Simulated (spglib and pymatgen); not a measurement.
## Ca2MnRuO6 in P2₁/c

Space group P2₁/c (No. 14); a = 5.5141 Å, b = 5.6740 Å, c = 9.2793 Å, α = 90.00°, β = 125.69°, γ = 90.00°

| atom | site | symmetry | x | y | z |
|---|---|---|---|---|---|
| Ca | 4e | 1 | 0.2617 | 0.4445 | 0.2505 |
| Mn | 2a | -1 | 0.0000 | 0.0000 | 0.0000 |
| Ru | 2d | -1 | 0.5000 | 0.0000 | 0.5000 |
| O | 4e | 1 | 0.3560 | 0.2128 | 0.0481 |
| O | 4e | 1 | 0.2584 | 0.6949 | 0.0477 |
| O | 4e | 1 | 0.1520 | 0.0299 | 0.2467 |

**Question.** How many optical modes are there at Γ, of which symmetry, and which show in IR and Raman spectra?

**Answer.** Point group 2/m, 20 atoms in the primitive cell, 60 modes. Γ = 12Ag + 12Bg + 18Au + 18Bu. Acoustic: Au + 2Bu. IR active: 17Au + 16Bu. Raman active: 12Ag + 12Bg. Silent: none. (Labels as in phonopy's character tables, standard setting.)

Structure: Materials Project mp-1227575, relaxed with DFT. By spglib and pymatgen, symprec 0.01 Å.
